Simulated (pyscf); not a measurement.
Single points on ωB97X-D3(BJ)/def2-SVP structures (PySCF, gas phase).

Q: For `[O]=[MoH](=[O])[SiH3]` + `[SiH3][Cl]` -> `[O]=[Mo](=[O])([SiH3])[Cl]` + `[SiH4]`, a four-centre exchange (singlet surface; H–Mo, Cl–Si broken, Cl–Mo, H–Si formed), PBE/def2-TZVP gives ΔE‡ = -5.1 kJ/mol and ΔE = -76.7 kJ/mol (zero: the separated reactants). In which direction and how far do r²SCAN/def2-TZVP, M06-2X/def2-TZVP, ωB97M-D3(BJ)/def2-TZVP move these?

A: r²SCAN: ΔE‡ = -8.6 kJ/mol, ΔE = -79.4 kJ/mol; M06-2X: ΔE‡ = 0.7 kJ/mol, ΔE = -71.9 kJ/mol; ωB97M-D3(BJ): ΔE‡ = 0.8 kJ/mol, ΔE = -68.8 kJ/mol. PBE's barrier lies among them. Its reaction energy lies among theirs. On the reactant side the descent ends in an adduct with a Cl–Mo contact, 63.8 kJ/mol under the separated species and 32.5 kJ/mol under the saddle at ωB97X-D3(BJ)/def2-TZVP. At PBE, r²SCAN the saddle lies under the separated reactants, which points to a path from their complex (located at ωB97X-D3(BJ) alone). What is counted as formed (Cl–Mo) is already present as a longer contact in the reactant adduct; forming that adduct is a step of its own. At ωB97X-D3(BJ)/def2-TZVP the barrier from the zero used here is -31.3 kJ/mol. This is the saddle that the search found; another between the same sides may lie lower. Elements past Kr carry the def2 core potentials, without spin-orbit coupling.
